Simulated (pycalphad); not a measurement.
Computed with pycalphad from the COST 507 light-alloy database (1999), at 1 atm. These are 1990s assessments: newer ones move some temperatures and phases. Diffusion is slow at the low end, where real alloys seldom reach equilibrium.

Molar enthalpy of Ti-1.311Nb (wt.%) in equilibrium (SER reference):

```csv
T (K),H (kJ/mol),phases
2850,112.09,LIQUID
2700,105.15,LIQUID
2550,98.22,LIQUID
2400,91.28,LIQUID
2250,84.35,LIQUID
2100,77.41,LIQUID
2025,73.95,LIQUID
1950,70.48,LIQUID
1875,53.41,BCC_A2
1800,50.69,BCC_A2
1650,45.50,BCC_A2
1500,40.59,BCC_A2
1350,35.91,BCC_A2
1200,31.41,BCC_A2
1050,22.46,HCP_A3
900,17.58,HCP_A3
750,12.90,HCP_A3
600,8.36,HCP_A3 + BCC_A2
```

Cooling from 1950 K to 1875 K, across the freezing range, releases 17.1 kJ/mol, or 354 J/g. The slope is 46 J/(mol K) in the liquid and 36 J/(mol K) just below the solidus, where it includes any heat of precipitation. Liquidus 1942 K, solidus 1942 K. Changes were sought between steps of 75 K, so a narrower field can be missed.

BCC_A2 is bcc; HCP_A3 is hcp.
